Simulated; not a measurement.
# A defect in a wire: armchair SiC nanoribbon (N = 4, H edges), N in place of one edge or surface C, part 2 of 5

Wanted: the relaxed defect and the transmission past it, beside the channels of the perfect wire.

DFT PBE, plane waves, PAW; relaxation of a wire's period (the session's first sound run).

So far. Step 2 (The relaxed wire): The cell's length comes to 5.414 Å with spin left out.

### 3. The wire at its relaxed period

This step: DFT PBE, plane waves, PAW; channels and complex bands of a perfect wire.

At the relaxed period the Bloch states of the perfect wire are found at each energy: those that move forward count the open channels, and those that decay describe how a disturbance dies away inside the wire itself. An energy step of 0.035 eV is under the 0.039 eV that the program asks for its thermal average at 300 K.

input.yaml

```yaml
crystal:
  lattice:
    - [14.11, 0.0, 0.0]
    - [0.0, 7.0, 0.0]
    - [0.0, 0.0, 5.4140706779]
  atoms:
    - { symbol: Si, position: [0.340057344, 0.5, 0.008443935] }
    - { symbol: Si, position: [0.55630642, 0.5, 0.001245096] }
    - { symbol: C, position: [0.336152888, 0.5, 0.330754854] }
    - { symbol: C, position: [0.553442137, 0.5, 0.332839285] }
    - { symbol: H, position: [0.751505477, 0.5, 0.370630843] }
    - { symbol: H, position: [0.267522763, 0.5, 0.423497531] }
    - { symbol: Si, position: [0.44369358, 0.5, 0.501245096] }
    - { symbol: Si, position: [0.659942656, 0.5, 0.508443935] }
    - { symbol: C, position: [0.446557863, 0.5, 0.832839285] }
    - { symbol: C, position: [0.663847112, 0.5, 0.830754854] }
    - { symbol: H, position: [0.248494523, 0.5, 0.870630843] }
    - { symbol: H, position: [0.732477237, 0.5, 0.923497531] }
kpoints:
  mp_grid: { grid: [1, 1, 15] }
scf:
  occupations: { method: fermi_dirac, width: 0.05 }
hamiltonian:
  xc: pbe
output:
  transmission:
    e_range: [-1.26, 1.26]
    de: 0.035
    kmesh: [1, 1]
    reduced_basis: true
    leads: [[0, 0]]
basis:
  ecutwfc: "350 eV"
```

The run is started by

```
$ dft run input.yaml --threads 8 --pin off --max-ram 16384MiB --backend cpu --events-out ev --progress --plain --runs-dir out
```

Numbers of over 12 decimals in the logs are rounded to 6 here.

Log:

```text
Warning: basis.ecutwfc = 350 eV is below the records' recommended 420 eV, and the density's cutoff is lower with it unless basis.ecutrho_ratio is high enough to keep the records' density cutoff: compare with a run at a higher cutoff
[...]
Crystal: 12 atoms, lattice volume = 534.748 Å³
Basis set: ecut = 350 eV, 7979 PW (Γ)
Bands: 30, of which v1, the nominal top of the filled ones, is band 18 counted from 1 (17 counted from 0)
Symmetry: 4 space group operations
[...]
k-points: 8 of 15 (time reversal used)
[...]
SCF iter   1: F=—  HF=-3606.906025 eV  |F-HF|=—  |Δ(HF+E_count)|=         —  Δρ=2.09e-3  dr2=3.07e-2  ethr=1.77e-3  ⟨swp⟩=8.1  Hψ=1518  notcnv=0  defer=9
[...]
SCF iter   7: F=-3606.921906 eV  HF=-3606.921906 eV  |F-HF|=2.10e-8  |Δ(HF+E_count)|=   6.84e-7  Δρ=1.50e-6  dr2=7.67e-9  ethr=2.78e-10  ⟨swp⟩=13.6  Hψ=1210  notcnv=0
SCF 1 converged in 7 iterations: F = -3606.921906 eV  dr2 = 7.67e-9
[...]
transmission: 7 of 42 steps passed
transmission: 14 of 42 steps passed
[...]
transmission: 42 of 42 steps passed
Second SCF, for the conductance: iteration 1, dr2 1.421e-8 eV
Second SCF, for the conductance: iteration 2, dr2 4.011e-9 eV
Second SCF, for the conductance: iteration 3, dr2 8.463e-10 eV
transmission: 7 of 42 steps passed
transmission: 14 of 42 steps passed
[...]
transmission: 42 of 42 steps passed
SCF converged after 7 iterations
Free energy (F): -3606.921906 eV
[...]
Internal energy: -3606.921906 eV  (E = F + TS)
E sigma→0 (E₀):  -3606.921906 eV
Fermi energy:    -1.333815 eV
[...]
--- Band table (eV; the first three rows and the last of 8) ---
  k-point 0: bands = [... 14 lower, -4.5122, -4.2413, -2.8079, -2.5455, -0.0649, -0.0627, 0.7239, 1.6393, ... 8 higher]
  k-point 1: bands = [... 14 lower, -4.5315, -4.2271, -2.8841, -2.5656, -0.0671, 0.0259, 0.7384, 1.6595, ... 8 higher]
  k-point 2: bands = [... 14 lower, -4.5979, -4.1849, -3.0857, -2.6255, -0.0676, 0.2614, 0.7844, 1.7182, ... 8 higher]
  k-point 7: bands = [... 14 lower, -4.8512, -4.5992, -3.5390, -3.3666, 0.3581, 0.5481, 1.5405, 1.5758, ... 8 higher]
--- Transmission ---
  basis      : 723 plane waves across, 7 finite elements along
  points     : 1, standing for a mesh of 1 x 1
  filling    : by a second SCF (3 iterations) under fermi_dirac of width 0.025852 eV on a mesh of 1 x 1 x 25, whose Fermi level is -1.322622 eV
  energies   : 73 from -1.260000 to 1.260000 eV about the Fermi level, 0.035000 eV apart; the leads are filled to 0.000000 eV, and channels, transmission and decay are at 0.000000 eV
  crystal 0  : C4H4Si4, at the sites [0, 0], period 5.4141 Å: whole cells are its period
    offset         : up to 0.0000 Å between an atom of the period and one for which it stands
    filled         : 1.4 meV over the level at which it is neutral
    channels       : 0.000000e0 a spin
    conductance    : none, the energies end too early or step too widely for 300 K: set another output.transmission.e_range or a lower de, or, where they end at an eighth of basis.ecutwfc, a higher one
    slowest decay  : 0.2137 /Å at (0.0000, 0.0000)
```

Run time: 90 s. Hardware: 8 threads of Arm Neoverse V2, shared host; peak memory 1.8 GiB; 8.2 min of CPU time.

Reading the cycles: dr2 is the Hartree energy of the density residual (eV), the measure of convergence; HF is the Harris–Foulkes estimate of the energy, which meets the free energy F at convergence.

This step gave:

```
channels at the energy nearest the Fermi level, one spin        : 0
slowest decay in the lead at the energy nearest the Fermi level : 0.2137 Å⁻¹
band gap                                                        : 2.478 eV
```

The open channels of the lead, one spin by energy, zero at the Fermi level:

energy (eV), open channels of the lead, one spin and a bar:
```
    -1.26       1.00 ###############
    -1.19       0.00 
    -1.12       0.00 
    -1.05       0.00 
    -0.98       0.00 
    -0.91       0.00 
    -0.84       0.00 
    -0.77       0.00 
    -0.70       0.00 
    -0.63       0.00 
    -0.59       0.00 
    -0.53       0.00 
    -0.46       0.00 
    -0.39       0.00 
    -0.32       0.00 
    -0.24       0.00 
    -0.17       0.00 
    -0.10       0.00 
    -0.04       0.00 
     0.00       0.00 
     0.04       0.00 
     0.10       0.00 
     0.17       0.00 
     0.24       0.00 
     0.32       0.00 
     0.39       0.00 
     0.46       0.00 
     0.53       0.00 
     0.59       0.00 
     0.63       0.00 
     0.70       0.00 
     0.77       0.00 
     0.84       0.00 
     0.91       0.00 
     0.98       0.00 
     1.05       0.00 
     1.12       0.00 
     1.19       0.00 
     1.26       2.00 ##############################
```

The slowest values at each energy, most degenerate partners merged, listed up to 1.5 1/Å. Table of Im kz of the slowest decaying states by energy, zero at the Fermi level:

| energy (eV) | decay 1 (Å⁻¹) | decay 2 (Å⁻¹) | decay 3 (Å⁻¹) | decay 4 (Å⁻¹) |
| --- | --- | --- | --- | --- |
| -1.190 | 0.106 | 0.140 | 0.381 | 0.406 |
| -1.015 | 0.168 | 0.255 | 0.383 | 0.410 |
| -0.805 | 0.191 | 0.383 | 0.384 | 0.413 |
| -0.595 | 0.205 | 0.383 | 0.415 | 0.478 |
| -0.385 | 0.213 | 0.381 | 0.415 | 0.475 |
| -0.210 | 0.215 | 0.379 | 0.415 | 0.467 |
| 0.000 | 0.214 | 0.375 | 0.413 | 0.453 |
| 0.210 | 0.207 | 0.370 | 0.410 | 0.433 |
| 0.385 | 0.198 | 0.365 | 0.406 | 0.412 |
| 0.595 | 0.182 | 0.357 | 0.380 | 0.400 |
| 0.805 | 0.157 | 0.338 | 0.348 | 0.392 |
| 1.015 | 0.120 | 0.276 | 0.337 | 0.383 |
| 1.190 | 0.0661 | 0.178 | 0.327 | 0.374 |

By hand: a barrier of this wire, of length L, would pass T ∝ exp(−2κL) at this energy; with κ = 0.214 Å⁻¹ one decade takes ln 10 / (2κ) = 5.39 Å.

At the computed energy nearest the Fermi level there are 0 channels a spin; the gap is 2.48 eV.

[end of part 2 of 5]

[Logs are printed without paths, hosts, clocks, repeated set-up lines and the standing remarks that a program may print on its own settings, such as how far it seeks lower states.]

[Hosts, paths, dates, database ids (printed as entryN), source tags and the programs' standing remarks are cut or masked in the printed files.]
